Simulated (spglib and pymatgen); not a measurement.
Space group Pm-3m (No. 221); a = b = c = 5.695 Å, α = β = γ = 90.00°

| atom | site | symmetry | x | y | z |
|---|---|---|---|---|---|
| Cs | 1a | m-3m | 0.0000 | 0.0000 | 0.0000 |
| Hg | 1b | m-3m | 0.5000 | 0.5000 | 0.5000 |
| Br | 3c | 4/mm.m | 0.0000 | 0.5000 | 0.5000 |

**Question.** Describe the stacking of atomic layers parallel to (111) and the surface mesh of an ideal cut.

**Answer.** Surface mesh 8.054 Å × 8.054 Å, angle 120.0°, area 56.18 Å². The stacking repeats (up to a lateral shift) every 3.288 Å. Layers (atoms within 0.1 Å grouped), per mesh:

| layer | height (Å) | atoms | formal charge | gap to next (Å) |
|---|---|---|---|---|
| 1 | 0.00 | Br3 Cs | -2 | 1.64 |
| 2 | 1.64 | Hg | +2 | 1.64 |

With formal charges Cs +1, Hg +2, Br -1: every repeat unit of whole layers carries a dipole, Tasker type III (polar); the ideal cut needs charge compensation.

The structure is the DFT-relaxed one (GGA, GGA+U or r2SCAN) of Materials Project entry mp-27718. Analysis: spglib and pymatgen, 0.01 Å.
